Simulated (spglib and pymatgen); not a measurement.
**TlCNO: one structure**

```cif
data_C4N4O4Tl4
_chemical_formula_sum 'Tl4 C4 N4 O4'
_space_group_name_H-M_alt 'Ima2'
_space_group_IT_number 46
_space_group_name_Hall 'I 2 -2a'
_cell_length_a 7.40269
_cell_length_b 6.33326
_cell_length_c 6.34326
_cell_angle_alpha 90.000
_cell_angle_beta 90.000
_cell_angle_gamma 90.000
loop_
_space_group_symop_operation_xyz
  'x, y, z'
  '-x, -y, z'
  '-x+1/2, y, z'
  'x+1/2, -y, z'
  'x+1/2, y+1/2, z+1/2'
  '-x+1/2, -y+1/2, z+1/2'
  '-x, y+1/2, z+1/2'
  'x, -y+1/2, z+1/2'
loop_
_atom_site_label
_atom_site_type_symbol
_atom_site_symmetry_multiplicity
_atom_site_Wyckoff_symbol
_atom_site_fract_x
_atom_site_fract_y
_atom_site_fract_z
_atom_site_occupancy
Tl1 Tl 4 a 0.00000 0.00000 0.24387 1
C1 C 4 b 0.25000 0.50246 0.25230 1
N1 N 4 b 0.25000 0.63529 0.38779 1
O1 O 4 b 0.25000 0.36480 0.11604 1
```

Task: Which lines does a powder of this crystal give with Cu Kα radiation (λ = 1.54184 Å)?

Result: Simulated powder pattern, Cu Kα, λ = 1.54184 Å (kinematic, ideal powder, no thermal factors, no anomalous dispersion; the 30 strongest lines at most, above 1 %, up to 2θ = 90°):

| 2θ (°) | I/Imax (%) | hkl |
|---|---|---|
| 19.81 | 89 | (011) |
| 24.04 | 23 | (200) |
| 28.14 | 28 | (002) |
| 28.18 | 28 | (020) |
| 31.34 | 100 | (211) |
| 37.34 | 23 | (202) |
| 37.37 | 23 | (220) |
| 40.24 | 23 | (022) |
| 45.21 | 16 | (013) |
| 45.27 | 16 | (031) |
| 47.43 | 24 | (222) |
| 49.24 | 8.0 | (400) |
| 51.85 | 19 | (213) |
| 51.90 | 19 | (231) |
| 53.57 | 15 | (411) |
| 57.67 | 7.7 | (402) |
| 57.70 | 7.7 | (420) |
| 63.86 | 6.2 | (204) |
| 63.95 | 6.2 | (240) |
| 65.40 | 11 | (422) |
| 65.87 | 5.5 | (024) |
| 65.94 | 5.4 | (042) |
| 67.63 | 11 | (233) |
| 69.06 | 9.0 | (413) |
| 69.10 | 9.0 | (431) |
| 71.21 | 7.2 | (224) |
| 71.28 | 7.2 | (242) |
| 80.80 | 6.7 | (611) |
| 81.66 | 5.7 | (215) |
| 81.79 | 5.7 | (251) |

Structure: Materials Project mp-1216754, relaxed with DFT. (spglib and pymatgen; tolerance 0.01 Å.)
